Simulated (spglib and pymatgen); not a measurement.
Simulated powder pattern, Cu Kα, λ = 1.54184 Å (kinematic, ideal powder, no thermal factors, no anomalous dispersion; the 14 strongest lines at most, above 1 %, up to 2θ = 90°):

```csv
2θ (°),I/Imax (%)
13.79,45
18.27,32
21.92,61
26.90,32
26.96,100
27.78,52
32.69,24
32.74,32
34.26,25
39.03,26
44.02,16
55.57,17
57.39,17
57.43,18
```

Task: To which candidate does the pattern belong?
A) BaV2(P2O7)2, P-1 (No. 2), a = 6.2620 Å, b = 6.3809 Å, c = 8.0633 Å, α = 96.44°, β = 101.24°, γ = 105.91°
B) CaNiP2O7, P-1 (No. 2), a = 6.3130 Å, b = 6.5564 Å, c = 7.0189 Å, α = 83.26°, β = 89.76°, γ = 68.20°
C) V2Ni(PO5)2, P2₁/c (No. 14), a = 6.4226 Å, b = 7.4176 Å, c = 7.3903 Å, α = γ = 90.00°, β = 90.12°
D) CaNiP2O7, P-1 (No. 2), a = 6.4595 Å, b = 6.5603 Å, c = 6.6922 Å, α = 66.31°, β = 87.34°, γ = 82.55°

Result: C, V2Ni(PO5)2, P2₁/c (No. 14), a = 6.4226 Å, b = 7.4176 Å, c = 7.3903 Å, α = γ = 90.00°, β = 90.12°

Other candidates: CaNiP2O7, DFT-relaxed, Materials Project mp-19057; BaV2(P2O7)2, DFT-relaxed, Materials Project mp-557348; CaNiP2O7, DFT-relaxed, Materials Project mp-1042016.

The structure is the DFT-relaxed one (GGA, GGA+U or r2SCAN) of Materials Project entry mp-554784. (spglib and pymatgen; tolerance 0.01 Å.)
